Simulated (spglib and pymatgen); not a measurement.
## Li3Mg: a form to analyse

This cell was written in a non-standard basis with a shifted origin.

```
Li3Mg
1.0
    9.13644    -5.27493     5.01154
    0.00000     0.00000     5.01154
   -6.09096     0.00000     0.00000
Li Mg
6 2
Direct
  0.97199   0.55521   0.03018
  0.13876   0.88844   0.53049
  0.97199   0.55521   0.53049
  0.63846   0.38875   0.52987
  0.63846   0.38875   0.03018
  0.47169   0.05552   0.52987
  0.13856   0.88864   0.03018
  0.47189   0.05531   0.03018
```

Task: Determine the space group and list the independent atoms.

Result: Hexagonal, point group 6/mmm, Pearson symbol hP8; the primitive cell holds 8 atoms. Sites, in one of the equivalent choices of origin:

Space group P6₃/mmc (No. 194); a = b = 6.091 Å, c = 5.012 Å, α = β = 90.00°, γ = 120.00°

```json
[
 {"atom": "Li", "site": "6h", "symmetry": "mm2", "x": "0.3335", "y": "0.1668", "z": "0.2500"},
 {"atom": "Mg", "site": "2c", "symmetry": "-6m2", "x": "0.3333", "y": "0.6667", "z": "0.2500"}
]
```

The structure is the DFT-relaxed one (GGA, GGA+U or r2SCAN) of Materials Project entry mp-1094598. Worked out with spglib and pymatgen to 0.01 Å.
